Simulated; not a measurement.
Worked example: self-consistent single point of PbF2 (I4mm, 3 atoms in the cell) in the unnamed code.

Method of the run: PBEsol, PAW files made with PBE (plane waves; the unnamed code).

```yaml
crystal:
  lattice:
    - [0.00000, 2.95515, 2.95515]
    - [2.95515, 0.00000, 2.95515]
    - [2.95515, 2.95515, 0.00000]
  atoms:
    - { symbol: Pb, position: [0.00846, 0.00846, 0.99154] }
    - { symbol: F, position: [0.25000, 0.25000, 0.25000] }
    - { symbol: F, position: [0.75000, 0.75000, 0.75000] }
```

Reference input (self-consistent single point, DFT, PBEsol, plane waves, PAW files made with PBE): basis.ecutwfc = 30.9 Ry; kpoints.mp_grid.grid = 7 7 7; hamiltonian.xc = pbesol; hamiltonian.pseudopotentials = {kind: paw} (the program's default PAW files); scf.occupations.method = fermi_dirac; scf.occupations.width = 0.0015 Ry. This run's input differs from it in these lines:

Input for the unnamed code:
```diff
@@ -12,3 +12,3 @@
 kpoints:
-  mp_grid: { grid: [7, 7, 7] }
+  mp_grid: { grid: [4, 4, 4] }
 hamiltonian:
```

Output (repeated stretches shortened):

```
SCF iter   1: F=—  HF=-13360.326508 eV  |F-HF|=—  |Δ(HF+E_count)|=         —  Δρ=8.59e-2  dr2=3.01e0  ethr=3.10e-3  ⟨swp⟩=6.5  Hψ=1264  notcnv=0
all-band conjugate gradients solve this SCF's bands
preconditioner: auto → none
SCF iter   2: F=—  HF=-13359.742084 eV  |F-HF|=—  |Δ(HF+E_count)|=   5.84e-1  Δρ=5.69e-2  dr2=1.22e0  ethr=3.10e-3  ⟨swp⟩=3.0  Hψ=623  notcnv=0
   [... lines left out ...]
SCF iter   5: F=—  HF=-13359.466732 eV  |F-HF|=—  |Δ(HF+E_count)|=   3.77e-3  Δρ=2.80e-4  dr2=2.81e-5  ethr=1.34e-5  ⟨swp⟩=3.0  Hψ=390  notcnv=0
SCF iter   6: F=—  HF=-13359.466735 eV  |F-HF|=—  |Δ(HF+E_count)|=   3.54e-6  Δρ=7.31e-5  dr2=1.86e-6  ethr=1.00e-7  ⟨swp⟩=2.2  Hψ=403  notcnv=0
SCF iter   7: F=—  HF=-13359.466735 eV  |F-HF|=—  |Δ(HF+E_count)|=   2.76e-7  Δρ=1.23e-5  dr2=1.19e-7  ethr=6.65e-9  ⟨swp⟩=2.2  Hψ=408  notcnv=0
SCF iter   8: F=-13359.466735 eV  HF=-13359.466735 eV  |F-HF|=2.42e-9  |Δ(HF+E_count)|=   3.30e-8  Δρ=2.48e-6  dr2=2.79e-9  ethr=3.57e-10  ⟨swp⟩=5.5  Hψ=1052  notcnv=0
SCF 1 converged in 8 iterations: F = -13359.466735 eV  dr2 = 2.79e-9
Free energy (F): -13359.466735 eV
Internal energy: -13359.466735 eV  (E = F + TS)
E sigma→0 (E₀):  -13359.466735 eV
Fermi energy:    7.281762 eV
--- Forces (eV/Å), atoms counted from 1 ---
  atom   1  Pb    -0.00000000     0.00000000    -0.06689091
  atom   2  F     -0.00000000     0.00000000     0.03343411
  atom   3  F      0.00000000    -0.00000000     0.03343411
--- Stress (GPa, compression-positive) ---
       -0.397590       0.000000       0.000000
        0.000000      -0.397590       0.000000
        0.000000      -0.000000      -0.374032
  P = ⅓ Tr σ = -0.3897 GPa (-3.897 kbar)
  The stress holds the Pulay correction. Without it, at fixed plane waves, as pw.x and ABINIT print it: P = -0.6857 GPa
```

The run converged in 8 iterations. Against the reference run the free energy stays essentially unchanged (within 1 meV/atom), the pressure stays at -0.39 GPa, the largest force stays at 0.067 eV/Å and the gap on the mesh goes from 4.355 to 4.313 eV.

The starting cell has typed, rounded lattice constants, without a prior relaxation at this level. Its lattice was rescaled by up to half a per cent. One atom was moved a little off its site on purpose. Spin-orbit coupling is off. The unnamed code's pressure includes its estimate of the finite-basis (Pulay) stress.
